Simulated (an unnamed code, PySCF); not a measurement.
Process, species as SMILES: COB(C)C + H+ → C[OH+]B(C)C
Each molecule is optimised on its own at B3LYP-D3(BJ)/def2-TZVP (unnamed code), one conformer each, not searched for the lowest. Frequencies are from the unnamed code or PySCF.
Geometry of the first species:
SMILES: O(C)B(C)C
```xyz
14

C      1.7105    -0.9616    -0.0297
O      0.9222     0.1514     0.3700
B     -0.3942     0.2818     0.0415
C     -1.1348    -0.8163    -0.8191
C     -1.1212     1.5735     0.5636
H      1.3128    -1.8943     0.3768
H      1.7565    -1.0442    -1.1180
H      2.7167    -0.8077     0.3567
H     -2.1815    -0.5736    -1.0038
H     -1.1018    -1.7949    -0.3275
H     -0.6486    -0.9554    -1.7909
H     -1.9841     1.3027     1.1819
H     -1.5321     2.1455    -0.2755
H     -0.4715     2.2292     1.1442
```
Charge 0, spin multiplicity 1.

Wanted: proton affinity (enthalpy at 298 K, with B3LYP-D3(BJ) rigid-rotor harmonic-oscillator terms), positive where the reaction releases energy, in kcal/mol. Valence correlation only, unless marked. Spin-orbit coupling is left out. Non-relativistic. Basis-set limits of correlation are two-point, X^-3; Hartree-Fock from the larger set.

CCSD(T)/CBS(cc-pVTZ,cc-pVQZ) (unnamed code) gives 190.4 kcal/mol.

Task: Another calculation gave 190.9 kcal/mol. Which level was it?
(A) wB97M-V/def2-TZVPD (unnamed code)
(B) r2SCAN/def2-TZVPD (unnamed code)
(C) SVWN5/def2-TZVPD (unnamed code)

Result: B, r2SCAN/def2-TZVPD (unnamed code). The others give 188.2 (wB97M-V), 183.5 (SVWN5) kcal/mol.
